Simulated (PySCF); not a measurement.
Gas-phase reaction: 2 PO ⇌ P2 + 2 O

Energies from PySCF, thermal terms from the rigid-rotor harmonic-oscillator model, ideal gas at 1 bar. Table values come from the NASA 1993 polynomials. † marks an energy on the PBE0/def2-TZVP geometry and frequencies; other levels use their own. CCSD(T) freezes the core. 6-31G* has spherical d functions here. Open shells (unrestricted): PO (multiplicity 2, electronic degeneracy 4), O (multiplicity 3, electronic degeneracy 9); the rest are closed-shell singlets. Spin-orbit splitting is ignored; it lowers the true energy and changes the entropy of PO, O. B3LYP is the form with VWN-RPA correlation. CCSD(T) isn't extrapolated to the basis-set limit; its ΔH°(298 K) is 559.5 kJ in def2-SVP and 661.0 kJ in def2-TZVPP. The harmonic model lacks anharmonicity and excited electronic states, which grow with temperature; levels with a mode under 35 cm⁻¹ are left out. The table's entry may be an old estimate for PO, P2 (not checked at source).

log10 K (1 bar standard state):

```tsv
T (K)	table	B3LYP/6-31G*	BLYP/def2-TZVP†	CCSD(T)/def2-SVP†	CCSD(T)/def2-TZVPP†
600	-56.0	-51.7	-60.9	-43.7	-52.5
1000	-31.4	-28.8	-34.3	-24.0	-29.3
1200	-25.2	-23.1	-27.7	-19.1	-23.5
1800	-14.9	-13.5	-16.5	-10.8	-13.8
2000	-12.8	-11.6	-14.3	-9.1	-11.8
```
Ten kJ in ΔG° is worth 0.87 decades in K at 600 K and 0.26 at 2000 K.
